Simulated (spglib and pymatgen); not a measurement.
```
CELL_PARAMETERS angstrom
      8.28795     0.00000     0.00000
      0.00000    14.11247     0.00000
      0.00000     0.00000     7.04458
ATOMIC_POSITIONS crystal
  Cs 0.00000 0.66620 0.75000
  Cs 0.00000 0.33380 0.25000
  Cs 0.50000 0.83380 0.25000
  Cs 0.50000 0.16620 0.75000
  Cr 0.00000 0.00000 0.50000
  Cr 0.50000 0.50000 0.00000
  Cr 0.50000 0.50000 0.50000
  Cr 0.00000 0.00000 0.00000
  I  0.75572 0.08279 0.28484
  I  0.24428 0.91721 0.71516
  I  0.74428 0.41721 0.78484
  I  0.25572 0.58279 0.21516
  I  0.25572 0.41721 0.71516
  I  0.74428 0.58279 0.28484
  I  0.24428 0.08279 0.21516
  I  0.75572 0.91721 0.78484
  I  0.00000 0.15607 0.75000
  I  0.00000 0.84393 0.25000
  I  0.50000 0.34393 0.25000
  I  0.50000 0.65607 0.75000
```

Question: Compute the reciprocal basis b1, b2, b3 (a_i·b_j = 2π δ_ij).

Answer: rows in 1/Å:
```
0.7581  0.0000  0.0000
0.0000  0.4452  0.0000
0.0000  0.0000  0.8919
```

Zone volume 0.3010 Å⁻³.

Question: How many irreducible k-points remain of a Γ-centred 4×4×6 mesh, with time reversal?

Answer: 36 of 96.

Coordinates from mp-580597 of the Materials Project (computed, not measured). By spglib and pymatgen, symprec 0.01 Å.
